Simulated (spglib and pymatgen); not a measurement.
## GaS in R-3m

Space group R-3m, hexagonal axes (No. 166); a = 3.604 Å, b = 3.604 Å, c = 23.968 Å, α = 90.00°, β = 90.00°, γ = 120.00°

| atom | site | symmetry | x | y | z |
|---|---|---|---|---|---|
| Ga | 6c | 3m | 0.0000 | 0.0000 | 0.0508 |
| S | 6c | 3m | 0.0000 | 0.0000 | 0.2381 |

In the conventional cell, repeated periodically, the S atom at (0.0000, 0.0000, 0.2381) of the first cell is replaced by Sc; no atom relaxes.

**Question.** Give the symmetry of the changed crystal and its independent sites.

**Answer.** Trigonal, point group 3m (order 6, from 12), Pearson symbol hP12. Geometry alone; nothing is said of energy. Sites in one of the equivalent settings:

Space group P3m1 (No. 156); a = 3.604 Å, b = 3.604 Å, c = 23.968 Å, α = 90.00°, β = 90.00°, γ = 120.00°

```
atom  site  symmetry       x       y       z
----  ----  --------  ------  ------  ------
Ga      1a       3m.  0.0000  0.0000  0.9492
Ga      1b       3m.  0.3333  0.6667  0.7175
S       1b       3m.  0.3333  0.6667  0.9047
S       1a       3m.  0.0000  0.0000  0.7619
Ga      1c       3m.  0.6667  0.3333  0.2825
Ga      1a       3m.  0.0000  0.0000  0.0508
Sc      1a       3m.  0.0000  0.0000  0.2381
S       1c       3m.  0.6667  0.3333  0.0953
Ga      1b       3m.  0.3333  0.6667  0.6158
Ga      1c       3m.  0.6667  0.3333  0.3842
S       1c       3m.  0.6667  0.3333  0.5714
S       1b       3m.  0.3333  0.6667  0.4286
```

Coordinates from mp-9889 of the Materials Project (computed, not measured). Worked out with spglib and pymatgen to 0.01 Å.
